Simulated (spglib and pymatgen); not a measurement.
Space group C2/m (No. 12); a = 9.782 Å, b = 5.585 Å, c = 7.139 Å, α = γ = 90.00°, β = 117.08°

```json
[
 {"atom": "Ca", "site": "4i", "symmetry": "m", "x": "0.1949", "y": "0.0000", "z": "0.5908"},
 {"atom": "Ca", "site": "2a", "symmetry": "2/m", "x": "0.0000", "y": "0.0000", "z": "0.0000"},
 {"atom": "V", "site": "4i", "symmetry": "m", "x": "0.4060", "y": "0.0000", "z": "0.2142"},
 {"atom": "O", "site": "8j", "symmetry": "1", "x": "0.0187", "y": "0.2433", "z": "0.3053"},
 {"atom": "O", "site": "4i", "symmetry": "m", "x": "0.1782", "y": "0.5000", "z": "0.0553"},
 {"atom": "O", "site": "4i", "symmetry": "m", "x": "0.2638", "y": "0.0000", "z": "0.2986"}
]
```

Task: Expand the sites to the full conventional cell.

Result: 26 atoms, in fractional coordinates:

| atom | x | y | z |
|---|---|---|---|
| Ca | 0.1949 | 0.0000 | 0.5908 |
| Ca | 0.3051 | 0.5000 | 0.4092 |
| Ca | 0.6949 | 0.5000 | 0.5908 |
| Ca | 0.8051 | 0.0000 | 0.4092 |
| Ca | 0.0000 | 0.0000 | 0.0000 |
| Ca | 0.5000 | 0.5000 | 0.0000 |
| V | 0.0940 | 0.5000 | 0.7858 |
| V | 0.4060 | 0.0000 | 0.2142 |
| V | 0.5940 | 0.0000 | 0.7858 |
| V | 0.9060 | 0.5000 | 0.2142 |
| O | 0.0187 | 0.2433 | 0.3053 |
| O | 0.0187 | 0.7567 | 0.3053 |
| O | 0.4813 | 0.2567 | 0.6947 |
| O | 0.4813 | 0.7433 | 0.6947 |
| O | 0.5187 | 0.2567 | 0.3053 |
| O | 0.5187 | 0.7433 | 0.3053 |
| O | 0.9813 | 0.2433 | 0.6947 |
| O | 0.9813 | 0.7567 | 0.6947 |
| O | 0.1782 | 0.5000 | 0.0553 |
| O | 0.3218 | 0.0000 | 0.9447 |
| O | 0.6782 | 0.0000 | 0.0553 |
| O | 0.8218 | 0.5000 | 0.9447 |
| O | 0.2362 | 0.5000 | 0.7014 |
| O | 0.2638 | 0.0000 | 0.2986 |
| O | 0.7362 | 0.0000 | 0.7014 |
| O | 0.7638 | 0.5000 | 0.2986 |

Coordinates from mp-1182001 of the Materials Project (computed, not measured). Analysis: spglib and pymatgen, 0.01 Å.
